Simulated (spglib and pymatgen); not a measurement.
Simulated powder pattern, Fe Kα, λ = 1.93735 Å (kinematic, ideal powder, no thermal factors, no anomalous dispersion; the 14 strongest lines at most, above 1 %, up to 2θ = 90°):

```tsv
2θ (°)	I/Imax (%)
15.34	5.5
21.76	4.6
26.73	17
30.96	2.4
34.72	2.6
38.16	2.2
44.35	100
47.20	1.6
52.54	8.1
59.91	1.2
64.52	17
71.14	3.3
81.65	36
87.80	2.7
```

Pick the candidate that matches the pattern.
A. La2Rh7, R-3m, hexagonal axes (No. 166), a = b = 5.3384 Å, c = 39.9513 Å, α = β = 90.00°, γ = 120.00°
B. Sr8Rh5, Pm-3m (No. 221), a = b = c = 7.2587 Å, α = β = γ = 90.00°
C. Si4Rh3, Pnma (No. 62), a = 18.8317 Å, b = 3.6224 Å, c = 5.8281 Å, α = β = γ = 90.00°
D. Si5Rh4, P2₁/m (No. 11), a = 5.9420 Å, b = 3.5298 Å, c = 12.3426 Å, α = γ = 90.00°, β = 100.12°

B, Sr8Rh5, Pm-3m (No. 221), a = b = c = 7.2587 Å, α = β = γ = 90.00°

Other candidates: Si4Rh3, DFT-relaxed, Materials Project mp-540791; Si5Rh4, DFT-relaxed, Materials Project mp-568792; La2Rh7, DFT-relaxed, Materials Project mp-1190346.

Structure: Materials Project mp-1103521, relaxed with DFT. Analysis: spglib and pymatgen, 0.01 Å.
